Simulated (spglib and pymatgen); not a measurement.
Total pair distribution g(r) of the ideal crystal, all pairs weighted alike, broadened by a Gaussian of σ = 0.08 Å:

| r (Å) | g(r) |
|---|---|
| 2.0 | 0.00 |
| 2.1 | 0.16 |
| 2.2 | 1.22 |
| 2.3 | 2.16 |
| 2.4 | 2.08 |
| 2.5 | 3.05 |
| 2.6 | 3.03 |
| 2.7 | 3.04 |
| 2.8 | 2.08 |
| 2.9 | 0.89 |
| 3.0 | 0.15 |
| 3.1 | 0.11 |
| 3.2 | 0.43 |
| 3.3 | 0.44 |
| 3.4 | 0.13 |
| 3.5 | 0.02 |
| 3.6 | 0.10 |
| 3.7 | 0.47 |
| 3.8 | 0.73 |
| 3.9 | 1.41 |
| 4.0 | 1.93 |
| 4.1 | 1.20 |
| 4.2 | 0.50 |
| 4.3 | 0.48 |
| 4.4 | 1.08 |
| 4.5 | 2.11 |
| 4.6 | 2.62 |
| 4.7 | 1.17 |
| 4.8 | 0.52 |
| 4.9 | 0.68 |
| 5.0 | 1.16 |
| 5.1 | 1.63 |
| 5.2 | 1.26 |
| 5.3 | 0.56 |
| 5.4 | 0.18 |
| 5.5 | 0.12 |
| 5.6 | 0.35 |
| 5.7 | 0.74 |
| 5.8 | 0.98 |
| 5.9 | 1.18 |
| 6.0 | 1.71 |

Q: Pick the candidate that matches the pair distribution.
A. Mg6Si7Ni16, Fm-3m (No. 225), a = b = c = 11.1983 Å, α = β = γ = 90.00°
B. Y2Si5Ni3, Ibam (No. 72), a = 9.5881 Å, b = 11.1392 Å, c = 5.6590 Å, α = β = γ = 90.00°
C. Er2Si5Ni3, Ibam (No. 72), a = 9.6228 Å, b = 11.0452 Å, c = 5.6129 Å, α = β = γ = 90.00°
D. Tb2Si5Ni3, Ibam (No. 72), a = 9.5401 Å, b = 11.0716 Å, c = 5.6454 Å, α = β = γ = 90.00°

A: A, Mg6Si7Ni16, Fm-3m (No. 225), a = b = c = 11.1983 Å, α = β = γ = 90.00°

Other candidates: Tb2Si5Ni3, DFT-relaxed, Materials Project mp-15204; Y2Si5Ni3, DFT-relaxed, Materials Project mp-16914; Er2Si5Ni3, DFT-relaxed, Materials Project mp-1188596.

Structure: Materials Project mp-570457, relaxed with DFT. By spglib and pymatgen, symprec 0.01 Å.
